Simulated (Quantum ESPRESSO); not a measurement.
Field gradients of Rb₂LiSbCl₆ from a PBE PAW density (pw.x of a modified build of Quantum ESPRESSO, JTH datasets) with the all-electron reconstruction of Petrilli and co-workers, 25 Ha, k-mesh 4×4×4 through Γ:

```
CELL_PARAMETERS angstrom
      0.00000     5.18023     5.18023
      5.18023     0.00000     5.18023
      5.18023     5.18023     0.00000
ATOMIC_POSITIONS crystal
  Rb 0.75000 0.75000 0.75000
  Rb 0.25000 0.25000 0.25000
  Li 0.50000 0.50000 0.50000
  Sb 0.00000 0.00000 0.00000
  Cl 0.74939 0.25061 0.25061
  Cl 0.25061 0.74939 0.74939
  Cl 0.25061 0.74939 0.25061
  Cl 0.74939 0.25061 0.74939
  Cl 0.25061 0.25061 0.74939
  Cl 0.74939 0.74939 0.25061
```
The cell was made here from a computed Materials Project entry: Cl5 and its equivalents moved by 0.04 Å along (-1.00, 0.00, 0.00), space group kept. The parent is Rb2LiSbCl6 in Fm-3m; whether this form has been observed was not checked. Stability against distortions was not tested.

Vzz is the sum of three terms, each taken along its main axis: the smooth valence density, the ions (nucleus and frozen core) with the augmentation charges of all other spheres, and the all-electron minus smooth density in the atom's own sphere. The split hangs on the datasets.  Cores are frozen. Against all-electron runs on small test molecules, this scheme's |Vzz| missed by −3 to −9 % on Cl.

```
site                          smooth valence density  ions and other spheres  own sphere  Vzz (a.u.)
----------------------------  ----------------------  ----------------------  ----------  ----------
Cl (atoms 5, 6, 7, 8, 9, 10)                  -0.026                   0.108           ?           ?
```

Problem. Complete the blanks.

Solution. 
- Cl (atoms 5, 6, 7, 8, 9, 10), own sphere: 0.992
- Cl (atoms 5, 6, 7, 8, 9, 10), Vzz (a.u.): 1.075
